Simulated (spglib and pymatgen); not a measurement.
## Nd₂Mn₅Co₁₂ structure problem

Space group P6₃/mmc (No. 194); a = b = 8.3870 Å, c = 8.2347 Å, α = β = 90.00°, γ = 120.00°

```
atom  site  symmetry       x       y       z
----  ----  --------  ------  ------  ------
Nd      2b      -6m2  0.0000  0.0000  0.2500
Nd      2d      -6m2  0.6667  0.3333  0.2500
Mn      4f       3m.  0.3333  0.6667  0.1155
Mn      6g     .2/m.  0.5000  0.5000  0.5000
Co     12j       m..  0.0467  0.3768  0.2500
Co     12k       .m.  0.3324  0.1662  0.0117
```

Task: List the spots of the zero-order Laue zone for the beam along [011].

Result: one of each Friedel pair, out to 0.54 1/Å (kinematic intensities, thin crystal, no double diffraction; above 0.5 % of the strongest):

```json
[
 {"hkl": "100", "g (1/Å)": "0.138", "d (Å)": "7.263", "I (%)": "1.5"},
 {"hkl": "200", "g (1/Å)": "0.275", "d (Å)": "3.632", "I (%)": "1.6"},
 {"hkl": "1 -2 2", "g (1/Å)": "0.340", "d (Å)": "2.938", "I (%)": "36"},
 {"hkl": "2 -2 2", "g (1/Å)": "0.367", "d (Å)": "2.724", "I (%)": "5.7"},
 {"hkl": "0 2 -2", "g (1/Å)": "0.367", "d (Å)": "2.724", "I (%)": "5.7"},
 {"hkl": "3 -1 1", "g (1/Å)": "0.384", "d (Å)": "2.604", "I (%)": "4.0"},
 {"hkl": "2 1 -1", "g (1/Å)": "0.384", "d (Å)": "2.604", "I (%)": "4.0"},
 {"hkl": "300", "g (1/Å)": "0.413", "d (Å)": "2.421", "I (%)": "100"},
 {"hkl": "3 -2 2", "g (1/Å)": "0.438", "d (Å)": "2.284", "I (%)": "4.3"},
 {"hkl": "1 2 -2", "g (1/Å)": "0.438", "d (Å)": "2.284", "I (%)": "4.3"},
 {"hkl": "4 -1 1", "g (1/Å)": "0.511", "d (Å)": "1.957", "I (%)": "1.6"},
 {"hkl": "3 1 -1", "g (1/Å)": "0.511", "d (Å)": "1.957", "I (%)": "1.6"},
 {"hkl": "2 -3 3", "g (1/Å)": "0.515", "d (Å)": "1.941", "I (%)": "15"},
 {"hkl": "1 -3 3", "g (1/Å)": "0.515", "d (Å)": "1.941", "I (%)": "15"},
 {"hkl": "4 -2 2", "g (1/Å)": "0.535", "d (Å)": "1.868", "I (%)": "68"},
 {"hkl": "2 2 -2", "g (1/Å)": "0.535", "d (Å)": "1.868", "I (%)": "68"}
]
```

The structure is the DFT-relaxed one (GGA, GGA+U or r2SCAN) of Materials Project entry mp-1201029. Analysis: spglib and pymatgen, 0.01 Å.
